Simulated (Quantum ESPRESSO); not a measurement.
Output of a Quantum ESPRESSO run (abridged):

```
     G-vector sticks info
     --------------------
     sticks:   dense  smooth     PW     G-vecs:    dense   smooth      PW
     Sum        2129    1693    477                73605    52611    8023

     bravais-lattice index     =            0
     lattice parameter (alat)  =      10.3050  a.u.
     unit-cell volume          =    1541.0922 (a.u.)^3
     number of atoms/cell      =            8
     number of atomic types    =            3
     number of electrons       =        81.00
     number of Kohn-Sham states=           49
     kinetic-energy cutoff     =      40.0000  Ry
     charge density cutoff     =     200.0000  Ry
     scf convergence threshold =      1.0E-09
     mixing beta               =       0.4000
     number of iterations used =            8  plain     mixing
     Exchange-correlation= SLA  PW   PSX  PSC
                           (   1   4  10   8   0   0   0)

     crystal axes: (cart. coord. in units of alat)
               a(1) = (   1.000000   0.000000   0.000000 )
               a(2) = (   0.000000   0.658814   1.068802 )
               a(3) = (   0.000000  -0.658814   1.068802 )

     reciprocal axes: (cart. coord. in units 2 pi/alat)
               b(1) = (  1.000000  0.000000 -0.000000 )
               b(2) = ( -0.000000  0.758940  0.467814 )
               b(3) = (  0.000000 -0.758940  0.467814 )

     ./sr_pbesol_v1.uspp.F.UPF
     Pseudo is Ultrasoft + core correction, Zval = 10.0
     Using radial grid of  883 points,  6 beta functions with:
     Q(r) pseudized with  6 coefficients,  rinner =    1.400   1.400   1.400
                                                       1.400   1.400

     ./la_pbesol_v1.uspp.F.UPF
     Pseudo is Ultrasoft + core correction, Zval = 11.0
     Using radial grid of  995 points,  8 beta functions with:
     Q(r) pseudized with  8 coefficients,  rinner =    1.700   1.700   1.700
                                                       1.700   1.700   1.700
                                                       1.700

     ./mg_pbesol_v1.4.uspp.F.UPF
     Pseudo is Ultrasoft, Zval = 10.0
     Using radial grid of  821 points,  7 beta functions with:
     Q(r) pseudized with  8 coefficients,  rinner =    1.200   1.200   1.200
                                                       1.200   1.200

     atomic species   valence    mass     pseudopotential
     Sr               10.00    87.62000     Sr( 1.00)
     La               11.00   138.90550     La( 1.00)
     Mg               10.00    24.30500     Mg( 1.00)

     No symmetry found

   Cartesian axes

     site n.     atom                  positions (alat units)
         1        Sr     tau(   1) = (   0.5029650   0.0026451   1.3886885  )
         2        La     tau(   2) = (   0.0022860  -0.0082134   1.8298684  )
         3        Mg     tau(   3) = (  -0.0040370   0.3352663   1.2454979  )
         4        Mg     tau(   4) = (   0.0091530  -0.3437795   1.2505619  )
         5        Mg     tau(   5) = (  -0.0113910   0.0104857   0.7382169  )
         6        Mg     tau(   6) = (   0.4973370   0.3345417   0.8899867  )
         7        Mg     tau(   7) = (   0.5090710  -0.3307390   0.8779371  )
         8        Mg     tau(   8) = (   0.4946160  -0.0002055   0.3296526  )

     number of k points=    19  Gaussian smearing, width (Ry)=  0.0037
                       cart. coord. in units 2pi/alat
        k(    1) = (   0.0000000   0.0000000   0.0000000), wk =   0.0555556
        k(    2) = (   0.0000000  -0.2529800   0.1559379), wk =   0.1111111
        k(    3) = (   0.0000000   0.0000000   0.3118758), wk =   0.1111111
   [... 16 lines left out ...]

     Dense  grid:    73605 G-vectors     FFT dimensions: (  48,  60,  60)

     Smooth grid:    52611 G-vectors     FFT dimensions: (  45,  54,  54)

     Initial potential from superposition of free atoms

     starting charge      79.1385, renormalised to      81.0000

     negative rho (up, down):  1.424E-01 0.000E+00

     Self-consistent Calculation

     iteration #  1     ecut=    40.00 Ry     beta= 0.40
     Davidson diagonalization with overlap
     ethr =  1.00E-02,  avg # of iterations =  3.4

     negative rho (up, down):  1.207E-01 0.000E+00

     total energy              =    -922.34153750 Ry
     estimated scf accuracy    <       1.68350942 Ry

     iteration #  2     ecut=    40.00 Ry     beta= 0.40
     Davidson diagonalization with overlap
     ethr =  2.08E-03,  avg # of iterations =  5.8

     negative rho (up, down):  1.238E-01 0.000E+00

     total energy              =    -922.80156946 Ry
     estimated scf accuracy    <       1.52730970 Ry

     iteration #  3     ecut=    40.00 Ry     beta= 0.40
     Davidson diagonalization with overlap
     ethr =  1.89E-03,  avg # of iterations =  2.0

     negative rho (up, down):  1.275E-01 0.000E+00

     total energy              =    -922.87633677 Ry
     estimated scf accuracy    <       0.14095115 Ry

   [... 9 blocks of this kind left out ...]

     iteration # 13     ecut=    40.00 Ry     beta= 0.40
     Davidson diagonalization with overlap
     ethr =  3.36E-12,  avg # of iterations =  4.1

     negative rho (up, down):  1.239E-01 0.000E+00

     total energy              =    -922.91026529 Ry
     estimated scf accuracy    <          1.1E-09 Ry

     iteration # 14     ecut=    40.00 Ry     beta= 0.40
     Davidson diagonalization with overlap
     ethr =  1.35E-12,  avg # of iterations =  3.9

     negative rho (up, down):  1.239E-01 0.000E+00

     End of self-consistent calculation

          k = 0.0000 0.0000 0.0000 (  6579 PWs)   bands (ev):

   -69.9311 -69.7768 -69.4850 -69.4471 -69.4430 -69.4332 -36.8900 -36.8875
   -36.8800 -36.7423 -36.7351 -36.7184 -36.4584 -36.4451 -36.4341 -36.4232
   -36.4126 -36.4079 -36.4032 -36.3999 -36.3994 -36.3968 -36.3897 -36.3892
   -29.4412 -26.8476 -11.5867 -11.5802 -11.5242 -10.5476 -10.5443 -10.4894
     0.4044   3.6796   3.7129   3.9511   4.3280   4.7129   5.3135   5.6908
     6.1949   6.3087   6.8002   7.0107   7.4718   7.5182   7.7408   7.8424
     7.8462

          k = 0.0000-0.2530 0.1559 (  6590 PWs)   bands (ev):

   -69.9311 -69.7768 -69.4850 -69.4471 -69.4430 -69.4332 -36.8900 -36.8874
   -36.8800 -36.7423 -36.7351 -36.7184 -36.4583 -36.4451 -36.4341 -36.4232
   -36.4123 -36.4079 -36.4034 -36.4000 -36.3995 -36.3968 -36.3897 -36.3892
   -29.4411 -26.8475 -11.5862 -11.5803 -11.5253 -10.5483 -10.5472 -10.4906
     0.9023   2.2721   3.4616   3.9464   4.7773   5.1646   5.5656   6.0626
     6.1541   6.5004   6.9817   7.0045   7.3760   7.4824   7.6888   7.8186
     7.8449

   [... 17 blocks of this kind left out ...]

     the Fermi energy is     6.1858 ev

!    total energy              =    -922.91026529 Ry
     estimated scf accuracy    <          3.6E-11 Ry
     smearing contrib. (-TS)   =      -0.00049317 Ry
     internal energy E=F+TS    =    -922.90977212 Ry

     The total energy is F=E-TS. E is the sum of the following terms:
     one-electron contribution =    -679.31713690 Ry
     hartree contribution      =     331.45457661 Ry
     xc contribution           =    -166.33697721 Ry
     ewald contribution        =    -408.71023463 Ry

     convergence has been achieved in  14 iterations

     negative rho (up, down):  1.239E-01 0.000E+00

     Forces acting on atoms (cartesian axes, Ry/au):

     atom    1 type  1   force =    -0.00016525   -0.00471770    0.00463482
     atom    2 type  2   force =    -0.00006489    0.00798496   -0.01218926
     atom    3 type  3   force =     0.00255268   -0.00223743    0.01375807
     atom    4 type  3   force =    -0.00390248    0.00363434    0.00926448
     atom    5 type  3   force =     0.00335450   -0.00534746    0.00410651
     atom    6 type  3   force =     0.00096197    0.00138012   -0.01043750
     atom    7 type  3   force =    -0.00400680   -0.00216228   -0.00472830
     atom    8 type  3   force =     0.00127026    0.00146545   -0.00440883

     Total force =     0.028389     Total SCF correction =     0.000011

     negative rho (up, down):  1.239E-01 0.000E+00
          total   stress  (Ry/bohr**3)                   (kbar)     P=       -8.79
  -0.00008110  -0.00000265  -0.00000028          -11.93       -0.39       -0.04
  -0.00000265  -0.00002986  -0.00000623           -0.39       -4.39       -0.92
  -0.00000028  -0.00000623  -0.00006826           -0.04       -0.92      -10.04

   JOB DONE.
```

What input produced this log?

Other spellings and defaults could give the same log, and not every line can be read from it. The input that was run (DFT, PBEsol, plane waves, GBRV 1.5 ultrasoft (PBESOL) pseudopotentials):

```fortran
&CONTROL
 calculation = 'scf',
 prefix = 'srlamg6',
 outdir = './tmp',
 pseudo_dir = './',
 tprnfor = .true.,
 tstress = .true.,
/
&SYSTEM
 ibrav = 0,
 celldm(1) = 10.3049600165,
 nat = 8,
 ntyp = 3,
 ecutwfc = 40,
 ecutrho = 200,
 occupations = 'smearing',
 smearing = 'gauss',
 degauss = 0.0036749,
/
&ELECTRONS
 conv_thr = 1.0d-9,
 mixing_beta = 0.4,
/
ATOMIC_SPECIES
Sr    87.6200  sr_pbesol_v1.uspp.F.UPF
La   138.9055  la_pbesol_v1.uspp.F.UPF
Mg    24.3050  mg_pbesol_v1.4.uspp.F.UPF
ATOMIC_POSITIONS {crystal}
Sr    0.5029650000    0.6516550000    0.6476400000
La    0.0022860000    0.8498040000    0.8622710000
Mg   -0.0040370000    0.8371080000    0.3282140000
Mg    0.0091530000    0.3241220000    0.8459380000
Mg   -0.0113910000    0.3533060000    0.3373900000
Mg    0.4973370000    0.6702450000    0.1624510000
Mg    0.5090710000    0.1597000000    0.6617220000
Mg    0.4946160000    0.1540600000    0.1543720000
K_POINTS {automatic}
4 3 3  0 0 0
CELL_PARAMETERS {alat}
   1.0000000000     0.0000000000     0.0000000000
   0.0000000000     0.6588137132     1.0688015184
   0.0000000000    -0.6588137132     1.0688015184
```

The starting cell comes from a database of computed structures (which also holds hypothetical and non-ambient phases and stackings), without a prior relaxation at this level. Its atoms were displaced at random from the sites of space group no. 38.
